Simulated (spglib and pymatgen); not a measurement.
Mg₃MnH₇: hexagonal, a = 4.6424 Å, b = 4.6424 Å, c = 10.1888 Å, α = 90.00°, β = 90.00°, γ = 120.00°.

Task: Compute d for (1 -2 2) and (2 -2 1) and their interplanar angle.

Result: d(1 -2 2) = 2.112 Å, d(2 -2 1) = 1.972 Å, angle between normals 31.4°; both lie in the zone [232].

Task: Give the spacings of the planes (-1 0 2) and (-2 1 3) and the angle between them.

Result: d(-1 0 2) = 3.156 Å, d(-2 1 3) = 1.916 Å, angle between normals 24.4°; both lie in the zone [-2 -1 -1].

Task: Compute d for (-2 1 1) and (-1 2 2) and their interplanar angle.

Result: d(-2 1 1) = 2.263 Å, d(-1 2 2) = 2.112 Å, angle between normals 57.6°; both lie in the zone [0 1 -1].

Structure: Materials Project mp-643573, relaxed with DFT. (spglib and pymatgen; tolerance 0.01 Å.)
